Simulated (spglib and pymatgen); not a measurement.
```cif
data_Mg4Nd4Rh4
_chemical_formula_sum 'Nd4 Mg4 Rh4'
_space_group_name_H-M_alt 'Pnma'
_space_group_IT_number 62
_space_group_name_Hall '-P 2ac 2n'
_cell_length_a 7.23328
_cell_length_b 4.14487
_cell_length_c 8.70054
_cell_angle_alpha 90.000
_cell_angle_beta 90.000
_cell_angle_gamma 90.000
loop_
_atom_site_label
_atom_site_type_symbol
_atom_site_symmetry_multiplicity
_atom_site_Wyckoff_symbol
_atom_site_fract_x
_atom_site_fract_y
_atom_site_fract_z
_atom_site_occupancy
Nd1 Nd 4 c 0.03825 0.25000 0.32089 1
Mg1 Mg 4 c 0.13285 0.25000 0.94293 1
Rh1 Rh 4 c 0.24812 0.75000 0.12657 1
```

Task: How many optical modes are there at Γ, of which symmetry, and which show in IR and Raman spectra?

Result: Point group mmm, 12 atoms in the primitive cell, 36 modes. Γ = 6Ag + 3B1g + 6B2g + 3B3g + 3Au + 6B1u + 3B2u + 6B3u. Acoustic: B1u + B2u + B3u. IR active: 5B1u + 2B2u + 5B3u. Raman active: 6Ag + 3B1g + 6B2g + 3B3g. Silent: 3Au. (Labels as in phonopy's character tables, standard setting.)

Coordinates from mp-1209841 of the Materials Project (computed, not measured). Analysis: spglib and pymatgen, 0.01 Å.
